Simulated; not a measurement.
# Optical spectrum of SiO2 (Quartz) with electron-hole interaction

How strongly are electron and hole bound in SiO2 (Quartz), and what does that do to ε₂?

Calculated with an electronic-structure code; G0W0 and the Bethe-Salpeter equation on LDA, plane waves, PAW.

### Step 1. Starting point

The structure is trigonal, space group P3_121 (No. 152). The conventional cell has a = 4.916 Å, b = 4.916 Å, c = 5.409 Å, α = 90.00°, β = 90.00°, γ = 120.00°. Nearest to Si lie 4 O at 1.61 Å. O has 2 Si at 1.61 Å nearest. Farther neighbours and most contacts between anions are not listed.

The cell and positions come from the Crystallography Open Database and are kept as given unless a step says otherwise. The default PAW set here is soft_2. Its files were made with PBE.

### Step 2. The shift of the conduction bands

G0W0 replaces the xc potential by the self-energy, built once from these orbitals. Only a window of levels is corrected, while the sums run over the empty bands that the input names.

This step: G0W0 on LDA, plane waves, PAW.

input.yaml reads:

```yaml
crystal:
  lattice:
    - [4.9158, 0.0, 0.0]
    - [-2.4579, 4.2572076799, 0.0]
    - [0.0, 0.0, 5.4091]
  atoms:
    - { symbol: Si, position: [0.5303, 0.0, 0.3333333333] }
    - { symbol: Si, position: [0.0, 0.5303, 0.6666666667] }
    - { symbol: Si, position: [0.4697, 0.4697, 0.0] }
    - { symbol: O, position: [0.1462, 0.4142, 0.881] }
    - { symbol: O, position: [0.5858, 0.732, 0.2143333333] }
    - { symbol: O, position: [0.268, 0.8538, 0.5476666667] }
    - { symbol: O, position: [0.4142, 0.1462, 0.119] }
    - { symbol: O, position: [0.732, 0.5858, 0.7856666667] }
    - { symbol: O, position: [0.8538, 0.268, 0.4523333333] }
kpoints:
  mp_grid: { grid: [6, 6, 4] }
hamiltonian:
  xc: lda
scf:
  occupations: { method: fixed }
gw:
  n_empty_bands: 472
  ecut_chi: 150
  qp_bands: [v3, c3]
  qp_kpoints: band_edges
  screening: { model: contour_deformation }
```

Run with:

```console
$ dft run input.yaml --threads 3 --pin off --max-ram 92160MiB --backend cuda --events-out ev --progress --plain --runs-dir out --devices 1 --max-vram 13GiB
```

Numbers of over 12 decimals in the logs are rounded to 6 here.

What it wrote:

```text
GPUs: using 1 of 1 available (devices: 1).
Engine: dft, x86_64-unknown-linux-gnu
Pseudopotentials: kind: paw
Pseudopotential: Si, paw, valence charge 4, recommended cutoff 420 eV (normal), Si.paw
Pseudopotential: O, paw, valence charge 6, recommended cutoff 420 eV (normal), O.paw
Functional definition: SPW92
  exchange = slater_x
  correlation = pw_c
device memory: the entry about to start is reckoned to put 1.4 GiB on a device that reports 63.5 GiB free (of which the cap on the GPU budget leaves the run 13.0 GiB)
GPU FFT provider: cuFFT
GPU libraries: cuBLAS 13.8.2, cuFFT 12.4.0, cuSOLVER 12.3.4
Crystal: 9 atoms, lattice volume = 113.199 Å³
Basis set: ecut = 420 eV, 2209 PW (Γ)
Bands: 33, of which v1, the nominal top of the filled ones, is band 24 counted from 1 (23 counted from 0)
Symmetry: 6 space group operations
Space group: P3121 (ITA 152), of the structure as read, at distance tolerance 4.8e-5 Å
k-points: 24 of 144 (time reversal used)
Non-local potential: Si, projectors of the file, l = 0: 2, l = 1: 2, l = 2: 2
Non-local potential: O, projectors of the file, l = 0: 2, l = 1: 2, l = 2: 1
PAW form: soft (Blöchl's): semilocal exchange-correlation on the pseudo side does not see the compensation charge
PAW frozen core: Si, regenerated for the run's functional, and the local potential with it (the file was generated under x = pbe(κ = 0.804, μ = 0.219515), c = pbe(β = 0.066725))
PAW frozen core: O, regenerated for the run's functional, and the local potential with it (the file was generated under x = pbe(κ = 0.804, μ = 0.219515), c = pbe(β = 0.066725))
PAW one-centre angular grid: Si, 110 points (default); XC on 64 Gauss nodes
[...]
gw.qp_kpoints: band_edges: 23 of 24 stored k-points solved, in 1 pass; an edge of the gap read off the rows below is read off those points alone
    valence top: of the k-points left out ik 23 came nearest to being solved in a further pass, in band 24 (counted from 1, as in the quasiparticle table): it holds the edge there only if its correction is more favourable than any solved in that band by at least 0.598 eV; those differ by 0.042 eV
    conduction bottom: of the k-points left out ik 23 came nearest to being solved in a further pass, in band 25 (counted from 1, as in the quasiparticle table): it holds the edge there only if its correction is more favourable than any solved in that band by at least 3.124 eV; those differ by 0.598 eV
    ik  band        ε_KS         Σx   Σc(E_QP)       V_xc       Z   E_QP_lin       E_QP  E_QP is
     0    22      1.5004   -26.2764     4.1565   -20.3813  0.8013    -0.2645    -0.2381  root
     0    23      1.8685   -26.1664     4.0667   -20.4056  0.8029     0.1503     0.1745  root
     0    24      1.8685   -26.1664     4.0667   -20.4056  0.8029     0.1503     0.1745  root
     0    25      7.9425    -7.7374    -3.5037   -12.7240  0.8642     9.4364     9.4254  root
     0    26     11.2105    -6.5907    -4.0312   -12.4367  0.8560    13.0461    13.0253  root
     0    27     11.2105    -6.5907    -4.0312   -12.4367  0.8560    13.0461    13.0253  root
     1    22      1.6552   -26.3975     4.1456   -20.5319  0.8016    -0.0903    -0.0648  root
     1    23      1.9661   -26.4774     4.1133   -20.6731  0.8021     0.2511     0.2751  root
[...]
22    24      1.9901   -26.4853     4.0913   -20.7140  0.8027     0.2866     0.3101  root
    22    25     10.9360    -9.7613    -4.1859   -15.9739  0.8442    12.9897    12.9627  root
    22    26     11.1274    -7.0481    -3.7964   -12.5429  0.8551    12.8438    12.8257  root
    22    27     11.5275    -8.4874    -3.9014   -14.2635  0.8469    13.4255    13.4022  root
[key lines of the parts left out:]
SCF converged after 6 iterations
Free energy (F): -5168.150843 eV
Fermi energy:    2.193630 eV
```

It took 1.7 min on 1 × NVIDIA H100 80GB HBM3 (shared by 6 runs) with 3 threads of AMD EPYC 7R13 (Zen 3), shared host; peak memory 2.5 GiB.

This step gave:

```yaml
bands_summed: 496
rpa_eps_infinity_on_this_mesh_eigenvalues: 2.396, 2.396, 2.428
plane_waves_in_the_screening_matrix: 455
q_points_in_the_mesh: 144
g0w0_gap_on_the_mesh: 8.884 eV
k_of_the_valence_top: 0.3333, 0.3333, 0
k_of_the_conduction_bottom: 0, 0, 0
starting_gap_on_the_mesh: 5.749 eV
z_at_the_valence_top: 0.8030
z_at_the_conduction_bottom: 0.8642
least_direct_g0w0_gap_on_the_computed_points: 9.251 eV
```

The gap on the mesh goes from 5.75 eV to 8.88 eV, a correction of +3.13 eV. Between the two edge states, bare exchange in place of the xc potential would open the gap by 10.72 eV, and correlation takes back 7.59 eV.

The least gap on the mesh changes by +3.135 eV and the levels at the start's least direct gap part by 3.177 eV; the latter is taken as a rigid shift (scissors) of the empty bands in the next step.

### Step 3. The Bethe-Salpeter equation

Light makes an electron and a hole together. The Bethe-Salpeter equation adds their screened attraction and their exchange, in a window of bands around the gap. The screening is rebuilt for this mesh, statically, with 183 empty bands and 150 eV, which need not match the G0W0 run that gave the shift.

This step: Bethe-Salpeter equation with static RPA screening on LDA, plane waves, PAW.

Changes to input.yaml since step 2:

```diff
@@ -22,6 +22,14 @@
 gw:
-  n_empty_bands: 472
+  n_empty_bands: 183
   ecut_chi: 150
-  qp_bands: [v3, c3]
-  qp_kpoints: band_edges
-  screening: { model: contour_deformation }
+  qp_bands: [v1, c1]
+  qp_kpoints: []
+  bse:
+    transition_bands: [v8, c7]
+    qp_source: scissors
+    spin: both
+    broadening: 0.15
+    e_max: 15
+    de: 0.1
+    n_excitons: 12
+    scissors: 3.177
```

What it wrote:

```text
GPUs: using 1 of 1 available (devices: 1).
[...]
GPU FFT provider: cuFFT
GPU libraries: cuBLAS 13.8.2, cuFFT 12.4.0, cuSOLVER 12.3.4
Crystal: 9 atoms, lattice volume = 113.199 Å³
Basis set: ecut = 420 eV, 2209 PW (Γ)
Bands: 33, of which v1, the nominal top of the filled ones, is band 24 counted from 1 (23 counted from 0)
Symmetry: 6 space group operations
[...]
k-points: 24 of 144 (time reversal used)
[...]
GPU buffer pool allocated for 51840 grid points (all kernels)
[...]
SCF iter   1: F=—  HF=-5168.209528 eV  |F-HF|=—  |Δ(HF+E_count)|=         —  Δρ=1.40e-2  dr2=1.99e-1  ethr=1.77e-3  ⟨swp⟩=5.0  Hψ=3657  notcnv=0  defer=147
[...]
SCF iter   6: F=-5168.150843 eV  HF=-5168.150843 eV  |F-HF|=2.56e-8  |Δ(HF+E_count)|=   4.31e-7  Δρ=4.95e-6  dr2=2.34e-8  ethr=2.08e-10  ⟨swp⟩=11.3  Hψ=3463  notcnv=0
SCF 1 converged in 6 iterations: F = -5168.150843 eV  dr2 = 2.34e-8
[...]
NSCF: frozen V_eff on 24 k-points, pencils in batches of 32, up to order 132
[...]
NSCF: frozen V_eff on 24 k-points
G₀W₀ screening: q 1/24
[... further progress lines ...]
BSE kernel: spin channel 1/2
BSE solve: spin channel 1/2
BSE kernel: spin channel 2/2
BSE solve: spin channel 2/2
SCF converged after 6 iterations
Free energy (F): -5168.150843 eV
[...]
Internal energy: -5168.150843 eV  (E = F + TS)
E sigma→0 (E₀):  -5168.150843 eV
Fermi energy:    2.193630 eV
[...]
--- Band table (eV; the first three rows and the last of 24) ---
  k-point 0: bands = [... 20 lower, 1.1786, 1.5004, 1.8685, 1.8685, 7.9425, 11.2105, 11.2105, 11.6842, ... 5 higher]
  k-point 1: bands = [... 20 lower, 1.1005, 1.6552, 1.9661, 2.0978, 8.5411, 11.0665, 11.1197, 11.1710, ... 5 higher]
  k-point 2: bands = [... 20 lower, 0.9653, 1.9803, 1.9803, 2.1041, 9.8854, 9.8854, 10.8930, 11.6746, ... 5 higher]
  k-point 23: bands = [... 20 lower, 1.2425, 1.4178, 1.5954, 1.5954, 11.0662, 11.6831, 11.6831, 12.0188, ... 5 higher]
--- G₀W₀: static screening alone, 144 q-points, 183 empty bands' worth ---
[...]
no quasiparticle row is asked (gw.qp_kpoints: []): no self-energy is formed
--- BSE, the full Hamiltonian: transition bands 17..31 (1-based), QP source scissors Δ = 3.1770 eV, η = 0.1500 eV ---
  direct gap over the transition bands E_g = 9.2509 eV
  independent-particle ε₂ (isotropic): the first peak in photon energy that reaches 0.5 of the largest value on the photon grid stands at 13.0000 eV
  singlet: D = 8144 transitions (at most N_k N_v N_c = 144·9·8), matrices of 176.87 MB by symmetry, their asymmetry as assembled 4.99e-9
    solver: dense (8144 poles)
    ε₂ (isotropic): the first peak in photon energy that reaches 0.5 of the largest value on the photon grid stands at 9.5000 eV
    lowest excitons Ω (binding E_g − Ω): Ω1 = 8.1658 eV (1.0852 eV) Ω2 = 8.1658 eV (1.0852 eV) Ω3 = 8.5159 eV (0.7351 eV)
  triplet (exchange-off; dark — its exciton energies are the physical product): D = 8144 transitions (at most N_k N_v N_c = 144·9·8), matrices of 176.87 MB by symmetry, their asymmetry as assembled 4.99e-9
    solver: dense (8144 poles)
[...]
```

Run time: 43 s. Hardware: 1 × NVIDIA H100 80GB HBM3 (shared by 6 runs) with 3 threads; peak memory 2.4 GiB; 1.8 min of CPU time.

bse_excitons.tsv:

```text
# bse excitons: channel = singlet, n_excitons = 12 (ranked ascending in energy_ev)
# transition_bands = [17, 31] (1-based inclusive; [v8, c7]), kernel dimension D = 8144 (at most N_k N_v N_c = 144 x 9 x 8), memory of the matrices that symmetry leaves = 176866512 bytes
# qp_source = scissors, shift_ev = 3.177000
# broadening_ev = 0.150000
# hamiltonian = full (excitation and de-excitation coupled)
# exchange_cutoff = 840.000 eV
# solver = dense
# direct_gap_ev = 9.250942
# matrix_asymmetry = 4.985266e-9
# rank	energy_ev	weight_ang2	binding_ev
1	8.165778	6.400929e-2	1.085164
2	8.165778	6.400929e-2	1.085164
3	8.515859	0.000000e0	0.735083
4	8.591323	5.484903e-2	0.659619
5	8.591323	5.484903e-2	0.659619
6	8.808647	1.609667e-2	0.442294
7	8.808647	1.609667e-2	0.442294
8	8.885153	4.756837e-2	0.365789
9	8.952581	6.803821e-7	0.298361
10	8.952581	6.803821e-7	0.298361
11	8.964584	0.000000e0	0.286358
12	9.037761	8.140294e-2	0.213181
```

This step gave:

```yaml
rpa_eps_infinity_on_this_mesh_eigenvalues: 2.393, 2.393, 2.426
lowest_singlet_exciton: 8.166 eV
binding_of_the_lowest_state_below_the_direct_gap: 1.085 eV
direct_gap_of_the_transition_levels: 9.251 eV
transitions_in_the_window: 8144
lowest_triplet_exciton: 7.976 eV
triplet_binding: 1.275 eV
```

The binding is 1.6 times the screened Coulomb term of one mesh cell (0.67 eV), so it is not shown settled.

The lowest singlet stands at 8.166 eV, 1.085 eV under the least direct gap on its mesh.

The ε₂ has structure finer than the step of the table below, so its rows give means over 1 eV, whole bins alone (the curve runs from 0 to 15 eV). Peaks (eV: height): BSE xx=yy 9.5: 4.68, 10.6: 4.00; BSE zz 9.4: 5.28, 10.4: 4.52; no interaction, no local fields xx=yy 13.2: 3.36; no interaction, no local fields zz 12.7: 3.13.

Lorentzian half-width 0.15 eV; transition window only. Limits: finite bands, cutoff and mesh; exciton not shown settled in the k mesh. Table of ε₂ by photon energy; means over each step:

| photon energy (eV) | BSE xx=yy | BSE zz | no interaction, no local fields xx=yy | no interaction, no local fields zz |
| --- | --- | --- | --- | --- |
| 1 | 0.00155 | 0.00157 | 8.3e-4 | 8.1e-4 |
| 2 | 0.00329 | 0.00335 | 0.00172 | 0.00169 |
| 3 | 0.00546 | 0.00558 | 0.00275 | 0.00271 |
| 4 | 0.00850 | 0.00873 | 0.00402 | 0.00398 |
| 5 | 0.0133 | 0.0137 | 0.00571 | 0.00567 |
| 6 | 0.0218 | 0.0228 | 0.00813 | 0.00810 |
| 7 | 0.0411 | 0.0435 | 0.0119 | 0.0119 |
| 8 | 0.118 | 0.118 | 0.0186 | 0.0187 |
| 9 | 1.35 | 1.83 | 0.0340 | 0.0341 |
| 10 | 2.90 | 3.01 | 0.124 | 0.127 |
| 11 | 2.31 | 1.81 | 0.682 | 0.670 |
| 12 | 0.896 | 0.905 | 1.51 | 1.91 |
| 13 | 0.703 | 0.547 | 3.06 | 2.85 |
| 14 | 0.543 | 0.325 | 2.42 | 2.13 |

### Step 4. The same with G0W0 levels in place of the rigid shift

Each level now takes its own G0W0 correction in place of one rigid shift; window or cutoffs may differ too, as the input shows.

Changes to input.yaml since step 3:

```diff
@@ -22,14 +22,13 @@
 gw:
-  n_empty_bands: 183
+  n_empty_bands: 337
   ecut_chi: 150
   qp_bands: [v1, c1]
-  qp_kpoints: []
+  screening: { model: contour_deformation }
   bse:
-    transition_bands: [v8, c7]
-    qp_source: scissors
+    transition_bands: [v6, c3]
+    qp_source: gw
     spin: both
     broadening: 0.15
-    e_max: 15
+    e_max: 13
     de: 0.1
     n_excitons: 12
-    scissors: 3.177
```

What it wrote:

```text
GPUs: using 1 of 1 available (devices: 1).
[...]
GPU FFT provider: cuFFT
GPU libraries: cuBLAS 13.8.2, cuFFT 12.4.0, cuSOLVER 12.3.4
Crystal: 9 atoms, lattice volume = 113.199 Å³
Basis set: ecut = 420 eV, 2209 PW (Γ)
Bands: 33, of which v1, the nominal top of the filled ones, is band 24 counted from 1 (23 counted from 0)
Symmetry: 6 space group operations
[...]
k-points: 24 of 144 (time reversal used)
[...]
GPU buffer pool allocated for 51840 grid points (all kernels)
[...]
SCF iter   1: F=—  HF=-5168.209528 eV  |F-HF|=—  |Δ(HF+E_count)|=         —  Δρ=1.40e-2  dr2=1.99e-1  ethr=1.77e-3  ⟨swp⟩=5.0  Hψ=3657  notcnv=0  defer=147
[...]
SCF iter   6: F=-5168.150843 eV  HF=-5168.150843 eV  |F-HF|=2.56e-8  |Δ(HF+E_count)|=   4.31e-7  Δρ=4.95e-6  dr2=2.34e-8  ethr=2.08e-10  ⟨swp⟩=11.3  Hψ=3463  notcnv=0
SCF 1 converged in 6 iterations: F = -5168.150843 eV  dr2 = 2.34e-8
[...]
0    22      1.5004   -26.2764     4.2434   -20.3813  0.8015    -0.1750    -0.1512  root
     0    23      1.8685   -26.1664     4.1551   -20.4056  0.8032     0.2413     0.2629  root
     0    24      1.8685   -26.1664     4.1551   -20.4056  0.8032     0.2413     0.2629  root
     0    25      7.9425    -7.7374    -3.4585   -12.7240  0.8643     9.4823     9.4705  root
     0    26     11.2105    -6.5907    -3.9743   -12.4367  0.8562    13.1044    13.0822  root
[...]
23    24      1.5954   -26.0613     4.2013   -20.2188  0.8020    -0.0690    -0.0457  root
    23    25     11.0662   -10.8141    -4.4124   -17.5110  0.8406    13.3864    13.3506  root
    23    26     11.6831    -6.7577    -3.8371   -12.4120  0.8548    13.5218    13.5003  root
    23    27     11.6831    -6.7577    -3.8371   -12.4120  0.8548    13.5218    13.5003  root
[...]
direct gap over the transition bands E_g = 9.2076 eV
  independent-particle ε₂ (isotropic): no peak inside the photon grid reaches 0.5 of the largest value on it
[...]
solver: dense (2595 poles)
[...]
solver: dense (2595 poles)
[...]
[key lines of the parts left out:]
SCF converged after 6 iterations
Free energy (F): -5168.150843 eV
Fermi energy:    2.193630 eV
```

Run time: 1.7 min. Hardware: 1 × NVIDIA H100 80GB HBM3 (shared by 6 runs) with 3 threads; peak memory 2.4 GiB.

This step gave:

```
RPA ε∞ on this mesh (eigenvalues)                : 2.395, 2.395, 2.428
lowest singlet exciton                           : 8.232 eV
binding of the lowest state below the direct gap : 0.9759 eV
direct gap of the transition levels              : 9.208 eV
transitions in the window                        : 2595
lowest triplet exciton                           : 8.107 eV
triplet binding                                  : 1.100 eV
```

The binding is 1.5 times the screened Coulomb term of one mesh cell (0.67 eV), so it is not shown settled.

The lowest singlet stands at 8.232 eV, 0.976 eV under the least direct gap on its mesh; the first exciton run gave 8.166 eV and 1.085 eV.

(Part 1 of 2 ends here.)

[Paths, hosts, dates, memory and timing lines, banners, echoed tables and standing remarks are left out of the program output.]

[Logs are printed without paths, hosts, clocks, repeated set-up lines and the standing remarks that a program may print on its own settings, such as how far it seeks lower states.]

[Runs of the session that timed out or met a known fault of the program may be left out.]

[Cells called generated may have been cut or substituted from an entry of the Crystallography Open Database or the Materials Project.]

[Hosts, paths, dates, database ids (printed as entryN), source tags and the programs' standing remarks are cut or masked in the printed files.]
